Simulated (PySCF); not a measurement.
Gas-phase reaction: InF3 + 2 InCl3 = 3 Cl2 + 3 InF

Computed with PySCF (xtb for GFN2) and rigid-rotor harmonic-oscillator thermochemistry at 1 bar. † marks an energy on the PBE0/def2-TZVP geometry and frequencies; other levels use their own. MP2 and CCSD(T) freeze the core. All species are closed-shell singlets. B3LYP is the form with VWN-RPA correlation. In: scalar-relativistic def2 core potential, no spin-orbit coupling. MP2 isn't extrapolated to the basis-set limit; its ΔH°(298 K) is 1034.7 kJ in def2-SVP and 885.3 kJ in def2-TZVPP. CCSD(T) isn't extrapolated to the basis-set limit; its ΔH°(298 K) is 935.0 kJ in def2-SVP and 857.7 kJ in def2-TZVPP. The harmonic model lacks anharmonicity and excited electronic states, which grow with temperature; levels with a mode under 35 cm⁻¹ are left out. Soft modes under 120 cm⁻¹ make the harmonic entropy rough for InCl3.

ΔH° and ΔS° at 298 K: B3LYP/def2-TZVP† 727 kJ, 385 J/K; CCSD(T)/def2-SVP† 935 kJ, 385 J/K; CCSD(T)/def2-TZVPP† 858 kJ, 385 J/K; GFN2-xTB 315 kJ, 357 J/K; MP2/def2-SVP† 1035 kJ, 385 J/K.

Task: With the heat capacities included, give log10 K (1 bar) at 600, 800, 1000, 1400, 2500 K from B3LYP/def2-TZVP†, CCSD(T)/def2-SVP†, CCSD(T)/def2-TZVPP†, GFN2-xTB, MP2/def2-SVP†.

Result: 
```csv
T (K),B3LYP/def2-TZVP†,CCSD(T)/def2-SVP†,CCSD(T)/def2-TZVPP†,GFN2-xTB,MP2/def2-SVP†
600,-43.4,-61.5,-54.8,-9.1,-70.2
800,-27.7,-41.3,-36.3,-2.4,-47.8
1000,-18.4,-29.3,-25.3,1.5,-34.5
1400,-7.9,-15.7,-12.8,5.9,-19.4
2500,3.4,-0.9,0.7,10.4,-3.0
```
